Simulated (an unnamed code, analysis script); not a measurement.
# Easy axis and orbital moments of CsEuCl3, part 3 of 3

Wanted: the easy axis, the anisotropy energy and the orbital moments of CsEuCl3, with the cost of each level.

unnamed code; PBE with U = 4.2 eV on Eu f (ortho-atomic projectors), PAW set soft_1.

So far. Step 6 (Moments along [001], mesh 4×4×4): It ends ferromagnetic, with 6.73 μB on the largest site. The orbital moment of Eu no. 2 has a size of 0.013 μB.

### 7. Force theorem on 4×4×4

Level of this step: unnamed-code DFT, anisotropy from one collinear run by second variation and the force theorem; PBE+U, PAW set soft_1; PAW set soft_1 (unnamed code).

The force theorem adds spin–orbit coupling to the states of one collinear run, with charge and longitudinal magnetisation frozen, and gives all directions at once.

The input, input.yaml:

```yaml
crystal:
  lattice:
    - [5.588, 0.0, 0.0]
    - [0.0, 5.588, 0.0]
    - [0.0, 0.0, 5.619]
  atoms:
    - { symbol: Cs, position: [0.0, 0.0, 0.0] }
    - { symbol: Eu, position: [0.5, 0.5, 0.512], spin: 6.77 }
    - { symbol: Cl, position: [0.5, 0.5, 0.974] }
    - { symbol: Cl, position: [0.0, 0.5, 0.5] }
    - { symbol: Cl, position: [0.5, 0.0, 0.5] }
magnetization:
  spin_polarized: true
kpoints:
  mp_grid: { grid: [4, 4, 4] }
hamiltonian:
  xc: pbe
  hubbard:
    projectors: ortho-atomic
    sites: [{ species: Eu, l: f, u_eff: 4.2 }]
  pseudopotentials: { kind: paw, paw: { folder: soft_1 } }
scf:
  occupations: { method: fermi_dirac, width: 0.05 }
  max_iter: 120
  convergence: { dr2_threshold: 1.0e-08 }
basis:
  ecutwfc: 420.0
output:
  eigenstates:
    nscf_kmesh: { grid: [4, 4, 4] }
    top_band: c80
    magnetocrystalline_anisotropy:
      directions:
        - [0.0, 0.0, 1.0]
        - [1.0, 0.0, 0.0]
        - [0.707107, 0.707107, 0.0]
        - [0.707107, 0.0, 0.707107]
checkpoint:
  read: start
```

The run is started by

```console
$ dft run input.yaml --threads 1 --pin off --max-ram 2048MiB --backend cpu --events-out ev --progress --plain --runs-dir out
```

Numbers of over 12 decimals in the logs are rounded to 6 here.

Log:

```text
Warning: checkpoint.read: spin seed differs: saved <digest>, current <digest>; the loaded state replaces the seed-built initial guess (but the starting_ns of a DFT+U solve that opens without the state's occupation matrices), so the run may converge into the producing seed's basin, or, where the symmetry group that follows from this deck's starting moments and starting_ns does not hold the saved magnetisation, lose th [...]
[...]
Crystal: 5 atoms, lattice volume = 175.457 Å³
Basis set: ecut = 420 eV, 3407 PW (Γ)
Bands: 33, of which v1, the nominal top of the filled ones, is band 24 counted from 1 (23 counted from 0)
Symmetry: 8 space group operations
[...]
k-points: 18 of 64 (time reversal used)
[...]
Stability of the state it starts from, as read at its close in the collinear treatment: not read negative (Ritz values of 1 − χ₀K, real part plus size of imaginary part, from 1.0 to 3.1, by its mixing steps under the symmetry group of the SCF that read it); nothing settles its magnetic order
[...]
SCF iter   3: F=-17687.278446 eV  HF=-17687.278446 eV  |F-HF|=3.30e-9  |Δ(HF+E_count)|=   2.28e-9  Δρ=9.13e-7 (↑9.13e-7 ↓4.14e-7)  dr2=3.08e-9  dr2_m=1.93e-10  M=7.000 μB ∫|m|=7.084 μB  ethr=1.54e-11  ⟨swp⟩=1.1  Hψ=2668  notcnv=0
SCF 1 converged in 3 iterations: F = -17687.278446 eV  dr2 = 3.08e-9
[...]
NSCF: frozen V_eff on 18 k-points
Magnetocrystalline anisotropy: 0 of 18 k-points coupled
Magnetocrystalline anisotropy: 18 of 18 k-points coupled
WARN: output.eigenstates.magnetocrystalline_anisotropy: its error can be most of it. The directions' energies differ by 4.76e-5 eV, and taking the induced magnetisation to first order in the spin–orbit coupling leaves an estimated error of 9.79e-5 eV. Compare self-consistent runs with magnetization.spin_orbit
SCF converged after 3 iterations
Magnetization: 7.0000 μB (27.0000 up, 20.0000 down)
Absolute magnetization: 7.0844 μB (∫|ρ↑−ρ↓|, with the PAW one-centre terms)
[...]
Per-site moments (μB) at R_I (Å): [(0.00134128, 1.631030), (6.774582, 1.070841), (-0.012663, 1.070841), (-0.011299, 1.152861), (-0.011299, 1.152861)]
Free energy (F): -17687.278446 eV
[...]
Internal energy: -17687.278446 eV  (E = F + TS)
E sigma→0 (E₀):  -17687.278446 eV
Fermi energy:    6.252856 eV
[...]
--- Band table (eV; the first three rows and the last of 36) ---
  k-point 0 ↑: bands = [... 20 lower, 4.8011, 4.8903, 4.8924, 4.8924, 5.0706, 5.0706, 5.0708, 7.2881, ... 5 higher]
  k-point 1 ↑: bands = [... 20 lower, 4.7977, 4.8507, 4.8507, 4.8896, 4.9497, 5.0440, 5.0440, 7.7534, ... 5 higher]
  k-point 2 ↑: bands = [... 20 lower, 4.7944, 4.8107, 4.8107, 4.8778, 4.8890, 5.0305, 5.0305, 7.8854, ... 5 higher]
  k-point 17 ↓: bands = [... 20 lower, 9.0029, 9.0283, 9.0283, 9.3537, 11.0500, 11.0563, 11.0563, 11.0933, ... 5 higher]
Occupation matrices written to <dir>
```

The job ended after 3.4 min (1 thread of Arm Neoverse V2, shared host; peak memory 0.79 GiB).

magnetocrystalline_anisotropy.tsv:

```text
# direction_x	direction_y	direction_z	energy_mev	energy_tetrahedra_mev	beyond_first_order_mev	atom_0_mev	atom_1_mev	atom_2_mev	atom_3_mev	atom_4_mev	orbital_0_along_direction_mub	orbital_1_along_direction_mub	orbital_2_along_direction_mub	orbital_3_along_direction_mub	orbital_4_along_direction_mub
# format = dft-magnetocrystalline-anisotropy/3
# nscf_kmesh_grid = 4 4 4
# nscf_kmesh_shift = 0 0 0
# n_bands = 104
# occupation_method = fermi_dirac
# smearing_width_ev = 0.05
# xc_rung = gga
# a1_ang = 5.588 0 0
# a2_ang = 0 5.588 0
# a3_ang = 0 0 5.619
# atom = 0 Cs 0 0 0
# atom = 1 Eu 0.5 0.5 0.512
# atom = 2 Cl 0.5 0.5 0.974
# atom = 3 Cl 0 0.5 0.5
# atom = 4 Cl 0.5 0 0.5
# kernel_functional = own
# kernel_scale = 1.02744
# goldstone_residual = 0.0175249
# bands_end_over_fermi_ev = 24.3024
# easy_direction_run = 1
# easy_direction_tetrahedra = 1
0	0	1	0	0	0.0979081	0	0	0	0	0	9.23778e-05	0.00295785	0.000129003	-0.000804585	-0.000804585
1	0	0	-0.0476266	-0.0476266	0.097466	0.000931345	-0.0476264	-0.00859285	0.0094372	0.000184173	9.2669e-05	0.00261395	-0.000883567	0.000108924	-0.000804279
0.707107	0.707107	0	-0.0459492	-0.0459492	0.0971829	0.000939353	-0.0456681	-0.0085731	0.00486533	0.00486533	9.24589e-05	0.00262656	-0.000884361	-0.000344387	-0.000344387
0.707107	0	0.707107	-0.0219888	-0.0219888	0.0971276	0.000464804	-0.021629	-0.00424502	0.00477347	0.000110577	9.22613e-05	0.00279992	-0.000373727	-0.000344626	-0.000805271
```

The spin–orbit runs not shown (4) differ from those above in the direction alone.

### 8. The ladder

Directions (Cartesian, up to a sign that does not matter): [001] = (0, 0, 1); [100] = (1, 0, 0); [110] = (0.707, 0.707, 0); 45 degrees from [001] = (0.707, 0, 0.707).

Energies by direction:

```csv
method,basis,mesh,smearing (eV),E [001] (meV/cell),E [100] (meV/cell),E [110] (meV/cell),E 45 degrees from [001] (meV/cell),cost of the runs that converged (core minutes)
self-consistent,PAW set soft_1,3x3x3,0.05,0,-0.0505,-0.0483,-0.0228,8.066
self-consistent,PAW set soft_1,4x4x4,0.05,0,-0.0505,-0.0483,-0.0228,21.44
force theorem,PAW set soft_1,4x4x4,0.05,0,-0.0476,-0.0459,-0.022,3.361
```

Atoms are numbered from 1 in the order of the input (the log counts from 0); those that repeat these sizes, with either sign, are left out. Spin and orbital moments of the d and f shells:

```csv
method,basis,mesh,direction,atom,shell spin along it (μB),orbital moment along it (μB)
self-consistent,PAW set soft_1,3x3x3,[001],Eu no. 2,6.905,0.0129
self-consistent,PAW set soft_1,3x3x3,[100],Eu no. 2,6.905,0.0126
self-consistent,PAW set soft_1,3x3x3,[110],Eu no. 2,6.905,0.0127
self-consistent,PAW set soft_1,3x3x3,45 degrees from [001],Eu no. 2,6.905,0.0128
self-consistent,PAW set soft_1,4x4x4,[001],Eu no. 2,6.905,0.0127
self-consistent,PAW set soft_1,4x4x4,[100],Eu no. 2,6.905,0.0125
self-consistent,PAW set soft_1,4x4x4,[110],Eu no. 2,6.905,0.0125
self-consistent,PAW set soft_1,4x4x4,45 degrees from [001],Eu no. 2,6.905,0.0126
```

### 9. Results

| Property | Result |
| --- | --- |
| easy direction among those tried, spin–orbit part | [100] and [110] (alike) |
| hardest less easiest direction, mesh 4x4x4 | 0.0505 meV a cell of 5 atoms |
| orbital moment of Eu no. 2 along its axis, moments [100] | 0.0125 μB |

What this shows: The easy direction among those tried is [100] and [110], by 0.0505 meV a cell against the hardest one tried, on the mesh 4x4x4. All levels agree on the spin–orbit part's easy direction. E([100]) − E([001]) runs from -0.0505 to -0.0476 meV over the levels, while their cost spans 3.4 to 21 core minutes. On the mesh 4x4x4 the force theorem gives 0.0476 meV for E([001]) − E([100]) where self-consistent runs give 0.0505, at 0.16 times their cost. The program marks its force-theorem result as in doubt. On Eu no. 2 the orbital moment's part along the typed axis, for moments [100], is parallel to the spin, 0.18 % of it. Under a U each direction can settle in its own orbital filling, and a small difference of fillings would enter these energies unseen. Magnetic dipole terms are not in these energies. Point dipoles of the size of the site spins, for a spherical sample, add under 0.002 meV. All of this holds for the ferromagnetic order, the only one run; whether the real compound orders so, or at all, is not tested, and the easy axis hangs on it.

[Logs and program files are shortened in this print: banners, set-up blocks, solver, clock and traceback lines can be left out without a mark of their own.]

[Logs are printed without paths, hosts, clocks, repeated set-up lines and the standing remarks that a program may print on its own settings, such as how far it seeks lower states.]

[Hosts, paths, dates, database ids (printed as entryN), source tags and the programs' standing remarks are cut or masked in the printed files.]
